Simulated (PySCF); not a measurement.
Gas-phase reaction: 2 Ga2H6 + 3 C4H8 (isobutene) → 4 Ga(CH3)3

Computed with PySCF and rigid-rotor harmonic-oscillator thermochemistry at 1 bar. † marks an energy on the PBE0/def2-TZVP geometry and frequencies; other levels use their own. MP2 and CCSD(T) freeze the core. 6-31G* has spherical d functions here. All species are closed-shell singlets. Ga: all electrons, no relativistic terms. Methyl groups turn as free rotors in Ga(CH3)3. Ga2H6: computed as isolated molecules; such fragments, hydroxides, amides, oligomers or adducts are transient or little studied in the gas. MP2 isn't extrapolated to the basis-set limit; its ΔH°(298 K) is -334.6 kJ in def2-SVP and -429.2 kJ in def2-TZVPP. CCSD(T) isn't extrapolated to the basis-set limit. The harmonic model lacks anharmonicity and excited electronic states, which grow with temperature; levels with a mode under 35 cm⁻¹ are left out. Internal rotation in C4H8 (isobutene) is treated as a harmonic vibration of one conformer, which makes the entropy rough.

ΔH° and ΔS° at 298 K: CCSD(T)/def2-SVP† -265 kJ, -38 J/K; HF/6-31G* -317 kJ, -44 J/K; MP2/def2-TZVPP† -429 kJ, -38 J/K; PBE/def2-SVP -295 kJ, -36 J/K.

### Question
With the heat capacities included, give log10 K (1 bar) at 1000, 1200, 1400, 1600, 2500 K from CCSD(T)/def2-SVP†, HF/6-31G*, MP2/def2-TZVPP†, PBE/def2-SVP.

### Answer
```
T (K)  CCSD(T)/def2-SVP†  HF/6-31G*  MP2/def2-TZVPP†  PBE/def2-SVP
-----  -----------------  ---------  ---------------  ------------
1000                11.6       14.0             20.2          13.3
1200                 9.1       11.0             16.2          10.5
1400                 7.2        8.8             13.3           8.4
1600                 5.7        7.1             11.1           6.8
2500                 1.8        2.4              5.2           2.5
```
